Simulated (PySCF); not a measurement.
Gas-phase reaction: Si(NH2)4 + SiN = 5 N + 2 SiH4

Computed with PySCF (xtb for GFN2) and rigid-rotor harmonic-oscillator thermochemistry at 1 bar. † marks an energy on the PBE0/def2-TZVP geometry and frequencies; other levels use their own. 6-31G* has spherical d functions here. Open shells (unrestricted): SiN (multiplicity 2), N (multiplicity 4); the rest are closed-shell singlets. GFN2 has no spin-polarisation term. B3LYP is the form with VWN-RPA correlation. Si(NH2)4: computed as isolated molecules; such fragments, hydroxides, amides, oligomers or adducts are transient or little studied in the gas. The harmonic model lacks anharmonicity and excited electronic states, which grow with temperature; levels with a mode under 35 cm⁻¹ are left out. Internal rotation in Si(NH2)4 is treated as a harmonic vibration of one conformer, which makes the entropy rough.

```
level               ΔE electronic, kJ  ΔH°(298 K), kJ  ΔS°(298 K), J/K  ΔG°(2500 K), kJ
------------------  -----------------  --------------  ---------------  ---------------
B3LYP/6-31G*                     2253            2149              624              563
B3LYP/def2-TZVP†                 2388            2283              623              700
GFN2-xTB                         3994            3890              608             2333
PBE/def2-TZVP†                   2585            2480              623              896
PBE0/def2-SVP†                   2344            2239              623              655
r2SCAN/def2-TZVP†                2365            2259              623              676
LDA/def2-TZVP†                   3009            2903              623             1320
ωB97M-V/def2-TZVP†               2426            2320              623              737
```
ΔH° is lowest at B3LYP/6-31G* and highest at GFN2-xTB. No reference value is set beside these.
